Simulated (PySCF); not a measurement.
Gas-phase reaction: 3 Si(NH2)4 + Si ⇌ 4 SiH2(NH2)2 + 2 N2

Energies from PySCF, thermal terms from the rigid-rotor harmonic-oscillator model, ideal gas at 1 bar. † marks an energy on the PBE0/def2-TZVP geometry and frequencies; other levels use their own. MP2 freezes the core. 6-31G* has spherical d functions here. Open shells (unrestricted): Si (multiplicity 3); the rest are closed-shell singlets. Spin-orbit splitting is ignored; it lowers the true energy and changes the entropy of Si. Si(NH2)4, SiH2(NH2)2: computed as isolated molecules; such fragments, hydroxides, amides, oligomers or adducts are transient or little studied in the gas. MP2 isn't extrapolated to the basis-set limit.

| level | ΔH°(298 K), kJ |
|---|---|
| BLYP/def2-TZVP† | -48 |
| HF/6-31G* | (withheld) |
| HF/def2-TZVP† | (withheld) |
| MP2/def2-SVP† | (withheld) |
| PBE/def2-SVP | 1 |
| ωB97X-V/def2-TZVP† | 29 |

Task: Complete the blanks.

Result: 
- HF/6-31G*, ΔH°(298 K), kJ: -40
- HF/def2-TZVP†, ΔH°(298 K), kJ: -6
- MP2/def2-SVP†, ΔH°(298 K), kJ: -59
